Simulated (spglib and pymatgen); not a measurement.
```cif
data_Ag4Cl24Cs8Pr4
_chemical_formula_sum 'Cs8 Pr4 Ag4 Cl24'
_space_group_name_H-M_alt 'Fm-3m'
_space_group_IT_number 225
_space_group_name_Hall '-F 4 2 3'
_cell_length_a 11.07261
_cell_length_b 11.07261
_cell_length_c 11.07261
_cell_angle_alpha 90.000
_cell_angle_beta 90.000
_cell_angle_gamma 90.000
loop_
_atom_site_label
_atom_site_type_symbol
_atom_site_symmetry_multiplicity
_atom_site_Wyckoff_symbol
_atom_site_fract_x
_atom_site_fract_y
_atom_site_fract_z
_atom_site_occupancy
Cs1 Cs 8 c 0.25000 0.25000 0.25000 1
Pr1 Pr 4 b 0.50000 0.50000 0.50000 1
Ag1 Ag 4 a 0.00000 0.00000 0.00000 1
Cl1 Cl 24 e 0.00000 0.00000 0.25101 1
```

### Question
Do the factor-group analysis of the Γ-point phonons.

### Answer
Point group m-3m, 10 atoms in the primitive cell, 30 modes. Γ = A1g + Eg + T1g + 2T2g + 5T1u + T2u. Acoustic: T1u. IR active: 4T1u. Raman active: A1g + Eg + 2T2g. Silent: T1g + T2u. (Labels as in phonopy's character tables, standard setting.)

The structure is the DFT-relaxed one (GGA, GGA+U or r2SCAN) of Materials Project entry mp-1113236. By spglib and pymatgen, symprec 0.01 Å.
